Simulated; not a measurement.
Input and output of a self-consistent single point for BiClO (P4/nmm, 6 atoms in the cell) (unnamed code).

Level of theory: HSE06, default PAW files made with PBE (plane waves; the unnamed code).

```yaml
crystal:
  lattice:
    - [3.84668, 0.00000, 0.00000]
    - [0.00000, 3.84668, 0.00000]
    - [0.00000, 0.00000, 7.40327]
  atoms:
    - { symbol: Bi, position: [0.00000, 0.50000, 0.83230] }
    - { symbol: Bi, position: [0.50000, 0.00000, 0.16770] }
    - { symbol: Cl, position: [0.50000, 0.00000, 0.65358] }
    - { symbol: Cl, position: [0.00000, 0.50000, 0.34642] }
    - { symbol: O, position: [0.00000, 0.00000, 0.00000] }
    - { symbol: O, position: [0.50000, 0.50000, 0.00000] }
```

Reference input (self-consistent single point, DFT, HSE06, plane waves, default PAW files made with PBE): basis.ecutwfc = 420 eV; kpoints.mp_grid.grid = 5 5 2; hamiltonian.xc = hse06; hamiltonian.pseudopotentials = {kind: paw} (the program's default PAW files); scf.occupations.method = fixed. This run's input differs from it in these lines:

Input for the unnamed code:
```diff
@@ -14,3 +14,3 @@
 basis:
-  ecutwfc: 420.0
+  ecutwfc: 485.0
 kpoints:
```

Log, with long lists cut:

```
   [... inner SCF lines left out ...]
SCF 1 stopped early in 3 iterations: F = -28089.328723 eV  dr2 = 4.64e-4
Functional: x = pbe(κ = 0.804, μ = 0.2195149727645171) + 0.25 (exact − pbe) at short range (hse, ω = 0.20786987370883472 Å⁻¹), c = pbe(β = 0.06672455060314922); HSE06 as pw.x's `hse` composes it (authors' and Libxc's form: `xc: wpbeh`)
Exchange kernel: α = 0.2500, screened, ω = 0.2079 Å⁻¹, Wigner–Seitz truncation, v(0) = 1038.2554 eV·Å³, q-mesh 5×5×2, nearest image of the exchange supercell L = 14.81 Å, pair-density grid 24×24×40, without the augmentation charges, whose exchange [...]
   [... lines left out ...]
hybrid outer 2: dexx = +9.032e-7 eV, tail = 1.55e-8 eV, Δε = 3.76e-3 eV (about 7.75e-5 eV left of the loop's levels), ΔF = 8.90e-3 eV/Å (tail 1.04e-3)
Exchange kernel: α = 0.2500, screened, ω = 0.2079 Å⁻¹, Wigner–Seitz truncation, v(0) = 1038.2554 eV·Å³, q-mesh 5×5×2, nearest image of the exchange supercell L = 14.81 Å, pair-density grid 24×24×40, without the augmentation charges, whose exchange [...]
SCF 4 converged in 2 iterations: F = -28097.417070 eV  dr2 = 1.27e-10
hybrid outer 3: dexx = +2.556e-10 eV, tail = 2.65e-10 eV, Δε = 3.83e-5 eV (about 7.40e-6 eV left of the loop's levels), ΔF = 1.15e-4 eV/Å (tail 9.13e-5)
hybrid SCF converged: 3 outer / 14 inner (+3 warm-up), last move |dexx| = 2.56e-10 eV, tail = 2.65e-10 eV
Stability not checked (fock_operator)
Free energy (F): -28097.417070 eV
Frozen-core exchange: fock
Internal energy: -28097.417070 eV  (E = F + TS)
E sigma→0 (E₀):  -28097.417070 eV
Fermi energy:    7.489031 eV
--- Forces (eV/Å), atoms counted from 1 ---
  atom   1  Bi     0.00000000     0.00000000    -0.19592877
  atom   2  Bi     0.00000000     0.00000000     0.19592877
  atom   3  Cl     0.00000000     0.00000000    -0.09164499
  atom   4  Cl     0.00000000     0.00000000     0.09164499
  atom   5  O      0.00000000     0.00000000    -0.00000000
  atom   6  O      0.00000000     0.00000000     0.00000000
--- Stress (GPa, compression-positive) ---
        3.498240       0.000000       0.000000
        0.000000       3.498240       0.000000
        0.000000       0.000000       3.240607
  P = ⅓ Tr σ = 3.4124 GPa (34.124 kbar)
  The stress holds the Pulay correction. Without it, at fixed plane waves, as pw.x and ABINIT print it: P = 3.3959 GPa
```

The run converged, with 17 iterations in all over 4 SCF loops. Against the reference run the free energy falls by 1.8 meV/atom, the pressure hardly changes (3.42 to 3.41 GPa), the largest force moves little (0.198 to 0.196 eV/Å) and the gap on the mesh stays at 3.569 eV.

The starting cell comes from a database of computed structures (which also holds hypothetical and non-ambient phases and stackings), without a prior relaxation at this level. Its lattice was rescaled by a random factor within 2.5 % of one. Spin-orbit coupling is off. The unnamed code's pressure includes its estimate of the finite-basis (Pulay) stress.

Cost on one core of a shared machine: roughly 2 min.
